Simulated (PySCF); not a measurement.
Gas-phase reaction: 2 NH3 + 3 C4H10 (isobutane) = 2 (CH3)3N + 3 C2H6

Method: PySCF energies plus ideal-gas RRHO corrections (1 bar). † marks an energy on the PBE0/def2-TZVP geometry and frequencies; other levels use their own. MP2 and CCSD(T) freeze the core. 6-31G* has spherical d functions here. All species are closed-shell singlets. B3LYP is the form with VWN-RPA correlation. MP2 isn't extrapolated to the basis-set limit; its ΔH°(298 K) is 169.6 kJ in def2-SVP and 197.8 kJ in def2-TZVPP. CCSD(T) isn't extrapolated to the basis-set limit. The harmonic model lacks anharmonicity and excited electronic states, which grow with temperature; levels with a mode under 35 cm⁻¹ are left out. Internal rotation in C4H10 (isobutane), (CH3)3N, C2H6 is treated as a harmonic vibration of one conformer, which makes the entropy rough.

| level | ΔE electronic, kJ | ΔH°(298 K), kJ | ΔS°(298 K), J/K | ΔG°(2000 K), kJ |
|---|---|---|---|---|
| B3LYP/def2-TZVP† | 145 | 144 | -5 | 182 |
| BLYP/def2-TZVP† | 135 | 134 | -5 | 172 |
| CCSD(T)/def2-SVP† | 156 | 155 | -5 | 193 |
| HF/6-31G* | 106 | 108 | -2 | 141 |
| HF/def2-TZVP† | 146 | 145 | -5 | 183 |
| MP2/def2-SVP† | 171 | 170 | -5 | 208 |
| MP2/def2-TZVPP† | 199 | 198 | -5 | 236 |
| PBE/def2-SVP | 119 | 117 | -3 | 150 |
| PBE0/def2-TZVP | 162 | 161 | -5 | 199 |
| r2SCAN/def2-TZVP† | 167 | 166 | -5 | 204 |
| LDA/def2-TZVP† | 159 | 158 | -5 | 196 |
ΔH° is lowest at HF/6-31G* and highest at MP2/def2-TZVPP†. No reference value is set beside these.
